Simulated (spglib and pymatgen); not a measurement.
Space group P6/mmm (No. 191); a = b = 5.499 Å, c = 3.024 Å, α = β = 90.00°, γ = 120.00°

```tsv
atom	site	symmetry	x	y	z
Gd	1a	6/mmm	0.0000	0.0000	0.0000
B	2c	-6m2	0.3333	0.6667	0.0000
Ru	3g	mmm	0.5000	0.5000	0.5000
```

Q: Which reflections appear in the electron diffraction pattern down [101]?

A: one of each Friedel pair, out to 0.98 1/Å (kinematic intensities, thin crystal, no double diffraction; above 0.5 % of the strongest):

```json
[
 {"hkl": "1 0 -1", "g (1/Å)": "0.392", "d (Å)": "2.553", "I (%)": "28"},
 {"hkl": "1 -1 -1", "g (1/Å)": "0.392", "d (Å)": "2.553", "I (%)": "28"},
 {"hkl": "020", "g (1/Å)": "0.420", "d (Å)": "2.381", "I (%)": "100"},
 {"hkl": "1 1 -1", "g (1/Å)": "0.492", "d (Å)": "2.034", "I (%)": "36"},
 {"hkl": "1 -2 -1", "g (1/Å)": "0.492", "d (Å)": "2.034", "I (%)": "36"},
 {"hkl": "030", "g (1/Å)": "0.630", "d (Å)": "1.587", "I (%)": "1.4"},
 {"hkl": "1 2 -1", "g (1/Å)": "0.647", "d (Å)": "1.547", "I (%)": "12"},
 {"hkl": "1 -3 -1", "g (1/Å)": "0.647", "d (Å)": "1.547", "I (%)": "12"},
 {"hkl": "2 -1 -2", "g (1/Å)": "0.755", "d (Å)": "1.325", "I (%)": "0.9"},
 {"hkl": "2 0 -2", "g (1/Å)": "0.783", "d (Å)": "1.277", "I (%)": "31"},
 {"hkl": "2 -2 -2", "g (1/Å)": "0.783", "d (Å)": "1.277", "I (%)": "31"},
 {"hkl": "1 3 -1", "g (1/Å)": "0.826", "d (Å)": "1.210", "I (%)": "7.3"},
 {"hkl": "1 -4 -1", "g (1/Å)": "0.826", "d (Å)": "1.210", "I (%)": "7.3"},
 {"hkl": "040", "g (1/Å)": "0.840", "d (Å)": "1.191", "I (%)": "26"},
 {"hkl": "2 2 -2", "g (1/Å)": "0.983", "d (Å)": "1.017", "I (%)": "22"},
 {"hkl": "2 -4 -2", "g (1/Å)": "0.983", "d (Å)": "1.017", "I (%)": "22"}
]
```

The structure is the DFT-relaxed one (GGA, GGA+U or r2SCAN) of Materials Project entry mp-22335. (spglib and pymatgen; tolerance 0.01 Å.)
